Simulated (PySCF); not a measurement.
Gas-phase reaction: InHCl2 + 2 HCl + N ⇌ InCl3.NH3 + Cl

Energies from PySCF, thermal terms from the rigid-rotor harmonic-oscillator model, ideal gas at 1 bar. † marks an energy on the PBE0/def2-TZVP geometry and frequencies. MP2 freezes the core. Open shells (unrestricted): N (multiplicity 4), Cl (multiplicity 2); the rest are closed-shell singlets. Spin-orbit splitting is ignored; it lowers the true energy and changes the entropy of Cl. In: scalar-relativistic def2 core potential, no spin-orbit coupling. Adducts (InCl3.NH3) have no counterpoise correction, and HF, PBE, BLYP, B3LYP and PBE0 lack dispersion. InHCl2, InCl3.NH3: computed as isolated molecules; such fragments, hydroxides, amides, oligomers or adducts are transient or little studied in the gas. MP2 isn't extrapolated to the basis-set limit.

MP2/def2-TZVPP† gives ΔH°(298 K) = -504 kJ.

**Question.** What do HF/def2-TZVP†, M06-2X/def2-TZVP†, ωB97M-V/def2-TZVP† give?

**Answer.** HF/def2-TZVP†: -313 kJ; M06-2X/def2-TZVP†: -525 kJ; ωB97M-V/def2-TZVP†: -509 kJ. For scale, ΔH°(298 K) is -504 kJ at this level, -509 kJ at ωB97M-V/def2-TZVP†, and runs from -591 to -313 kJ over the 16 levels computed.
